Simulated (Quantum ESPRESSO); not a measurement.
## Electric field gradients in LiLaSO (changed cell)

```yaml
crystal:
  lattice:
    - [3.98120, 0.00000, 0.00000]
    - [0.00000, 3.98120, 0.00000]
    - [0.00000, 0.00000, 8.94753]
  atoms:
    - { symbol: Li, position: [0.50000, 0.50000, 0.50000] }
    - { symbol: Li, position: [0.00000, 0.00000, 0.50000] }
    - { symbol: La, position: [0.00000, 0.50000, 0.85689] }
    - { symbol: La, position: [0.50000, 0.00000, 0.14311] }
    - { symbol: S, position: [0.50000, 0.00000, 0.66136] }
    - { symbol: S, position: [0.00000, 0.50000, 0.33864] }
    - { symbol: O, position: [0.00000, 0.00000, 0.00000] }
    - { symbol: O, position: [0.50000, 0.50000, 0.00000] }
```
The cell was made here from a computed Materials Project entry: strained by +2 % along the unique axis and by -1 % across it, atoms relaxed (PBE without dispersion, pw.x of a modified build of Quantum ESPRESSO, symmetry kept). The parent is LiLaSO in P4/nmm; whether this form has been observed was not checked. Stability against distortions was not tested. The run has no spin polarisation.

Principal values are ordered |Vxx| ≤ |Vyy| ≤ |Vzz|, η = (Vxx − Vyy)/Vzz, and C_Q = eQVzz/h is given by its size. Cores are frozen. Against all-electron runs on small test molecules, this scheme's |Vzz| missed by −3 % on S, −2 to +6 % on O. La had no test against all-electron runs. Spin–orbit coupling is left out, a limit on La.

Quadrupole moments taken as inputs (sizes, barn, from the tables of PySCF and pymatgen): ⁷Li 0.0401, ¹³⁹La 0.2, ³³S 0.0678, ¹⁷O 0.0256.

Task: What do the calculations give at each independent site (field gradients by PBE PAW (JTH datasets; density from pw.x of Quantum ESPRESSO, gradients reconstructed from it by a script), 30 Ha, k-mesh 6×6×3 through Γ)?

Result: 
```csv
site,site symmetry,Vzz (a.u.),η_Q,∣C_Q∣ (MHz)
"Li (atoms 1, 2)",-4m2,under 0.02,–,under 0.19 (⁷Li)
"La (atoms 3, 4)",4mm,0.747,0.00,35.1 (¹³⁹La)
"S (atoms 5, 6)",4mm,-0.056,0.00,0.89 (³³S)
"O (atoms 7, 8)",-4m2,0.096,0.00,0.58 (¹⁷O)
```
